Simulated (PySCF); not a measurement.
Gas-phase reaction: SnH2 + SnCl4 ⇌ 2 SnHCl + 2 Cl

Energies from PySCF (xtb for GFN2), thermal terms from the rigid-rotor harmonic-oscillator model, ideal gas at 1 bar. † marks an energy on the PBE0/def2-TZVP geometry and frequencies; other levels use their own. CCSD(T) freezes the core. Open shells (unrestricted): Cl (multiplicity 2); the rest are closed-shell singlets. GFN2 has no spin-polarisation term. Spin-orbit splitting is ignored; it lowers the true energy and changes the entropy of Cl. Sn: scalar-relativistic def2 core potential, no spin-orbit coupling. SnH2, SnHCl: computed as isolated molecules; such fragments, hydroxides, amides, oligomers or adducts are transient or little studied in the gas. CCSD(T) isn't extrapolated to the basis-set limit.

GFN2-xTB gives ΔH°(298 K) = 370 kJ.

Question: What do HF/def2-TZVP†, CCSD(T)/def2-TZVPP†, ωB97M-V/def2-TZVP† give?

Answer: HF/def2-TZVP†: 387 kJ; CCSD(T)/def2-TZVPP†: 527 kJ; ωB97M-V/def2-TZVP†: 550 kJ. For scale, ΔH°(298 K) is 370 kJ at this level, 550 kJ at ωB97M-V/def2-TZVP†, and runs from 370 to 636 kJ over the 18 levels computed († marks an energy on the PBE0/def2-TZVP geometry).
